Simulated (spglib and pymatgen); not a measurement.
Space group P6₃/mmc (No. 194); a = b = 3.3638 Å, c = 10.7997 Å, α = β = 90.00°, γ = 120.00°

```csv
atom,site,symmetry,x,y,z
In,2a,-3m.,0.0000,0.0000,0.0000
In,2c,-6m2,0.3333,0.6667,0.2500
```

The cell is strained by -3 % along [110]; perpendicular directions and fractional coordinates are kept.

Question: Which space group has the crystal after this change?

Answer: Orthorhombic, point group mmm (order 8, from 24), Pearson symbol oS8. Geometry alone; nothing is said of energy. Sites in one of the equivalent settings:

Space group Cmcm (No. 63); a = 3.263 Å, b = 5.826 Å, c = 10.800 Å, α = β = γ = 90.00°

```json
[
 {"atom": "In", "site": "4a", "symmetry": "2/m..", "x": "0.0000", "y": "0.0000", "z": "0.0000"},
 {"atom": "In", "site": "4c", "symmetry": "m2m", "x": "0.0000", "y": "0.3333", "z": "0.2500"}
]
```

Coordinates from mp-1184511 of the Materials Project (computed, not measured). Worked out with spglib and pymatgen to 0.01 Å.
